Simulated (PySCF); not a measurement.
Gas-phase reaction: InBr + 2 H2 → InH3 + HBr

Method: PySCF energies plus ideal-gas RRHO corrections (1 bar). † marks an energy on the PBE0/def2-TZVP geometry and frequencies; other levels use their own. MP2 and CCSD(T) freeze the core. All species are closed-shell singlets. B3LYP is the form with VWN-RPA correlation. In: scalar-relativistic def2 core potential, no spin-orbit coupling. Br: all electrons, no relativistic terms. InH3: computed as isolated molecules; such fragments, hydroxides, amides, oligomers or adducts are transient or little studied in the gas. MP2 isn't extrapolated to the basis-set limit; its ΔH°(298 K) is 182.3 kJ in def2-SVP and 210.4 kJ in def2-TZVPP. CCSD(T) isn't extrapolated to the basis-set limit; its ΔH°(298 K) is 178.6 kJ in def2-SVP and 187.2 kJ in def2-TZVPP. The harmonic model lacks anharmonicity and excited electronic states, which grow with temperature; levels with a mode under 35 cm⁻¹ are left out.

```
level               ΔE electronic, kJ  ΔH°(298 K), kJ  ΔS°(298 K), J/K  ΔG°(1200 K), kJ
------------------  -----------------  --------------  ---------------  ---------------
B3LYP/def2-TZVP†                  217             215              -93              334
CCSD(T)/def2-SVP†                 181             179              -93              297
MP2/def2-SVP†                     184             182              -93              301
PBE0/def2-SVP†                    180             178              -93              297
PBE0/def2-TZVP                    192             189              -93              308
r2SCAN/def2-TZVP†                 199             197              -93              316
ωB97M-V/def2-TZVP†                185             182              -93              301
```
ΔH° is lowest at PBE0/def2-SVP† and highest at B3LYP/def2-TZVP†. No reference value is set beside these.
